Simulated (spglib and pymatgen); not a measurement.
RbY(WO$_{4}$)$_{2}$: one structure

An unreduced description of a crystal follows.

```yaml
crystal:
  lattice:
    - [6.74805, -0.43083, -4.92838]
    - [2.37578, 5.82717, -4.71455]
    - [7.39575, -0.02081, 2.67014]
  atoms:
    - { symbol: O, position: [0.98779, 0.55316, 0.58261] }
    - { symbol: O, position: [0.23299, 0.12311, 0.33276] }
    - { symbol: O, position: [0.11015, 0.86682, 0.89627] }
    - { symbol: O, position: [0.48779, 0.73984, 0.39593] }
    - { symbol: O, position: [0.36872, 0.44916, 0.62261] }
    - { symbol: O, position: [0.72621, 0.46659, 0.58910] }
    - { symbol: O, position: [0.61015, 0.05350, 0.70959] }
    - { symbol: O, position: [0.87173, 0.14007, 0.70310] }
    - { symbol: O, position: [0.37173, 0.86033, 0.98284] }
    - { symbol: O, position: [0.22621, 0.74633, 0.30936] }
    - { symbol: O, position: [0.73299, 0.48999, 0.96588] }
    - { symbol: O, position: [0.72922, 0.82682, 0.00027] }
    - { symbol: O, position: [0.86495, 0.11667, 0.32632] }
    - { symbol: O, position: [0.86872, 0.77984, 0.29193] }
    - { symbol: O, position: [0.36495, 0.48355, 0.95944] }
    - { symbol: O, position: [0.22922, 0.15750, 0.66959] }
    - { symbol: Rb, position: [0.54897, 0.25291, 0.19652] }
    - { symbol: Rb, position: [0.04897, 0.35375, 0.09568] }
    - { symbol: W, position: [0.62931, 0.27353, 0.62690] }
    - { symbol: W, position: [0.12931, 0.78413, 0.11630] }
    - { symbol: W, position: [0.96863, 0.33313, 0.66530] }
    - { symbol: W, position: [0.46863, 0.82253, 0.17590] }
    - { symbol: Y, position: [0.04897, 0.77756, 0.67187] }
    - { symbol: Y, position: [0.54897, 0.82910, 0.62033] }
```

Q: Reduce this cell to its standard setting and name the space group.

A: Monoclinic, point group 2/m, Pearson symbol mS48; the primitive cell holds 24 atoms. Sites, in one of the equivalent choices of origin:

Space group C2/c (No. 15); a = 10.9255 Å, b = 10.6739 Å, c = 7.5074 Å, α = γ = 90.00°, β = 130.12°

```json
[
 {"atom": "Rb", "site": "4e", "symmetry": "2", "x": "0.0000", "y": "0.1996", "z": "0.7500"},
 {"atom": "Y", "site": "4e", "symmetry": "2", "x": "0.0000", "y": "0.2242", "z": "0.2500"},
 {"atom": "W", "site": "8f", "symmetry": "1", "x": "0.1942", "y": "0.4947", "z": "0.2187"},
 {"atom": "O", "site": "8f", "symmetry": "1", "x": "0.3128", "y": "0.0666", "z": "0.0595"},
 {"atom": "O", "site": "8f", "symmetry": "1", "x": "0.2180", "y": "0.1567", "z": "0.6248"},
 {"atom": "O", "site": "8f", "symmetry": "1", "x": "0.0196", "y": "0.3899", "z": "0.4665"},
 {"atom": "O", "site": "8f", "symmetry": "1", "x": "0.1309", "y": "0.0847", "z": "0.1921"}
]
```

The structure is the DFT-relaxed one (GGA, GGA+U or r2SCAN) of Materials Project entry mp-1209133. Worked out with spglib and pymatgen to 0.01 Å.
